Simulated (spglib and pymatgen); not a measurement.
```
CELL_PARAMETERS angstrom
     -4.68046     4.68046     4.68046
      4.68046    -4.68046     4.68046
      4.68046     4.68046    -4.68046
ATOMIC_POSITIONS crystal
  Nd 0.00000 0.00000 0.00000
  Sb 0.15665 0.81691 0.66026
  Sb 0.84335 0.18309 0.33974
  Sb 0.15665 0.49639 0.33974
  Sb 0.84335 0.50361 0.66026
  Sb 0.66026 0.15665 0.81691
  Sb 0.33974 0.84335 0.18309
  Sb 0.33974 0.15665 0.49639
  Sb 0.66026 0.84335 0.50361
  Sb 0.81691 0.66026 0.15665
  Sb 0.18309 0.33974 0.84335
  Sb 0.49639 0.33974 0.15665
  Sb 0.50361 0.66026 0.84335
  Os 0.00000 0.00000 0.50000
  Os 0.50000 0.50000 0.50000
  Os 0.00000 0.50000 0.00000
  Os 0.50000 0.00000 0.00000
```

**Question.** Give it as an XYZ file.

**Answer.** 
```xyz
17
Lattice="-4.6805 4.6805 4.6805 4.6805 -4.6805 4.6805 4.6805 4.6805 -4.6805" Properties=species:S:1:pos:R:3 pbc="T T T"
Nd     0.0000     0.0000     0.0000
Sb     6.1806     0.0000     1.4664
Sb    -1.5002     4.6805     3.2141
Sb     3.1803     0.0000     1.4664
Sb     1.5002     4.6805     3.2141
Sb     1.4664     6.1806     0.0000
Sb     3.2141    -1.5002     4.6805
Sb     1.4664     3.1803     0.0000
Sb     3.2141     1.5002     4.6805
Sb     0.0000     1.4664     6.1806
Sb     4.6805     3.2141    -1.5002
Sb     0.0000     1.4664     3.1803
Sb     4.6805     3.2141     1.5002
Os     2.3402     2.3402    -2.3402
Os     2.3402     2.3402     2.3402
Os     2.3402    -2.3402     2.3402
Os    -2.3402     2.3402     2.3402
```

Structure: Materials Project mp-3569, relaxed with DFT. By spglib and pymatgen, symprec 0.01 Å.
